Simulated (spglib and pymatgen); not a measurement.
**DyFeO$_{3}$ in Pnma**

```cif
data_Dy4Fe4O12
_chemical_formula_sum 'Dy4 Fe4 O12'
_space_group_name_H-M_alt 'Pnma'
_space_group_IT_number 62
_space_group_name_Hall '-P 2ac 2n'
_cell_length_a 5.61386
_cell_length_b 7.62092
_cell_length_c 5.27662
_cell_angle_alpha 90.000
_cell_angle_beta 90.000
_cell_angle_gamma 90.000
loop_
_space_group_symop_operation_xyz
  'x, y, z'
  '-x, -y, -z'
  '-x+1/2, -y, z+1/2'
  'x+1/2, y, -z+1/2'
  'x+1/2, -y+1/2, -z+1/2'
  '-x+1/2, y+1/2, z+1/2'
  '-x, y+1/2, -z'
  'x, -y+1/2, z'
loop_
_atom_site_label
_atom_site_type_symbol
_atom_site_symmetry_multiplicity
_atom_site_Wyckoff_symbol
_atom_site_fract_x
_atom_site_fract_y
_atom_site_fract_z
_atom_site_occupancy
Dy1 Dy 4 c 0.07106 0.25000 0.98089 1
Fe1 Fe 4 b 0.00000 0.00000 0.50000 1
O1 O 8 d 0.19315 0.55915 0.19017 1
O2 O 4 c 0.45821 0.25000 0.11601 1
```

Task: What layers does a cut along (100) meet, and what is the surface unit cell?

Result: Surface mesh 5.277 Å × 7.621 Å, angle 90.0°, area 40.21 Å². The stacking repeats (up to a lateral shift) every 5.614 Å. Layers (atoms within 0.1 Å grouped), per mesh:

| layer | height (Å) | atoms | formal charge | gap to next (Å) |
|---|---|---|---|---|
| 1 | 0.00 | O2 | -4 | 0.64 |
| 2 | 0.64 | O2 | -4 | 0.69 |
| 3 | 1.32 | Dy | +3 | 0.16 |
| 4 | 1.49 | O | -2 | 0.23 |
| 5 | 1.72 | Fe2 | +6 | 0.23 |
| 6 | 1.96 | O | -2 | 0.16 |
| 7 | 2.12 | Dy | +3 | 0.69 |
| 8 | 2.81 | O2 | -4 | 0.64 |
| 9 | 3.45 | O2 | -4 | 0.69 |
| 10 | 4.13 | Dy | +3 | 0.16 |
| 11 | 4.29 | O | -2 | 0.23 |
| 12 | 4.53 | Fe2 | +6 | 0.23 |
| 13 | 4.76 | O | -2 | 0.16 |
| 14 | 4.93 | Dy | +3 | 0.69 |

With formal charges Dy +3, Fe +3, O -2: the layers are charged, but a repeat unit that starts at layer 9 has no dipole, Tasker type II (non-polar for that cut).

Coordinates from mp-22283 of the Materials Project (computed, not measured). Analysis: spglib and pymatgen, 0.01 Å.
